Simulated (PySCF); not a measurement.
Gas-phase reaction: 2 HfCl2(OH)2 + 4 ClO ⇌ 2 HfCl4.H2O + 3 O2

Computed with PySCF and rigid-rotor harmonic-oscillator thermochemistry at 1 bar. † marks an energy on the PBE0/def2-TZVP geometry and frequencies; other levels use their own. Open shells (unrestricted): ClO (multiplicity 2, electronic degeneracy 4), O2 (multiplicity 3); the rest are closed-shell singlets. Spin-orbit splitting is ignored; it lowers the true energy and changes the entropy of ClO. Hf: scalar-relativistic def2 core potential, no spin-orbit coupling. Adducts (HfCl4.H2O) have no counterpoise correction, and HF, PBE, BLYP, B3LYP and PBE0 lack dispersion. HfCl2(OH)2, HfCl4.H2O: computed as isolated molecules; such fragments, hydroxides, amides, oligomers or adducts are transient or little studied in the gas. The harmonic model lacks anharmonicity and excited electronic states, which grow with temperature; levels with a mode under 35 cm⁻¹ are left out. Soft modes under 120 cm⁻¹ make the harmonic entropy rough for HfCl2(OH)2, HfCl4.H2O.

```json
[
 {"level": "BLYP/def2-TZVP†", "ΔE electronic, kJ": "-431", "ΔH°(298 K), kJ": "-409", "ΔS°(298 K), J/K": "-194", "ΔG°(2500 K), kJ": "76"},
 {"level": "PBE/def2-SVP", "ΔE electronic, kJ": "-675", "ΔH°(298 K), kJ": "-655", "ΔS°(298 K), J/K": "-187", "ΔG°(2500 K), kJ": "-191"},
 {"level": "PBE/def2-TZVP†", "ΔE electronic, kJ": "-493", "ΔH°(298 K), kJ": "-471", "ΔS°(298 K), J/K": "-194", "ΔG°(2500 K), kJ": "14"},
 {"level": "PBE0/def2-SVP†", "ΔE electronic, kJ": "-721", "ΔH°(298 K), kJ": "-699", "ΔS°(298 K), J/K": "-194", "ΔG°(2500 K), kJ": "-214"},
 {"level": "PBE0/def2-TZVP", "ΔE electronic, kJ": "-539", "ΔH°(298 K), kJ": "-517", "ΔS°(298 K), J/K": "-194", "ΔG°(2500 K), kJ": "-32"},
 {"level": "ωB97X-V/def2-TZVP†", "ΔE electronic, kJ": "-556", "ΔH°(298 K), kJ": "-534", "ΔS°(298 K), J/K": "-194", "ΔG°(2500 K), kJ": "-49"}
]
```
ΔH° is lowest at PBE0/def2-SVP† and highest at BLYP/def2-TZVP†. No reference value is set beside these.
